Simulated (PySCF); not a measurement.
Gas-phase reaction: 3 AlH2Cl ⇌ Al2H6 + AlCl2 + Cl

Method: PySCF energies plus ideal-gas RRHO corrections (1 bar). † marks an energy on the PBE0/def2-TZVP geometry and frequencies; other levels use their own. CCSD(T) freezes the core. 6-31G* has spherical d functions here. Open shells (unrestricted): AlCl2 (multiplicity 2), Cl (multiplicity 2, electronic degeneracy 6); the rest are closed-shell singlets. Spin-orbit splitting is ignored; it lowers the true energy and changes the entropy of Cl. B3LYP is the form with VWN-RPA correlation. AlH2Cl, Al2H6: computed as isolated molecules; such fragments, hydroxides, amides, oligomers or adducts are transient or little studied in the gas. CCSD(T) isn't extrapolated to the basis-set limit; its ΔH°(298 K) is 341.9 kJ in def2-SVP and 354.4 kJ in def2-TZVPP. The harmonic model lacks anharmonicity and excited electronic states, which grow with temperature; levels with a mode under 35 cm⁻¹ are left out.

ΔH° and ΔS° at 298 K: B3LYP/6-31G* 351 kJ, -26 J/K; B3LYP/def2-TZVP† 358 kJ, -26 J/K; BLYP/def2-TZVP† 357 kJ, -26 J/K; CCSD(T)/def2-SVP† 342 kJ, -26 J/K; HF/def2-TZVP† 294 kJ, -26 J/K; M06-2X/def2-TZVP† 351 kJ, -26 J/K.

**Question.** With the heat capacities included, give log10 K (1 bar) at 800, 1000, 1200, 1400, 1800 K from B3LYP/6-31G*, B3LYP/def2-TZVP†, BLYP/def2-TZVP†, CCSD(T)/def2-SVP†, HF/def2-TZVP†, M06-2X/def2-TZVP†.

**Answer.** 
```
T (K)  B3LYP/6-31G*  B3LYP/def2-TZVP†  BLYP/def2-TZVP†  CCSD(T)/def2-SVP†  HF/def2-TZVP†  M06-2X/def2-TZVP†
-----  ------------  ----------------  ---------------  -----------------  -------------  -----------------
800           -24.2             -24.7            -24.6              -23.6          -20.5              -24.2
1000          -19.6             -19.9            -19.9              -19.1          -16.6              -19.6
1200          -16.5             -16.8            -16.7              -16.0          -14.0              -16.5
1400          -14.2             -14.5            -14.4              -13.9          -12.1              -14.2
1800          -11.2             -11.4            -11.4              -10.9           -9.5              -11.2
```
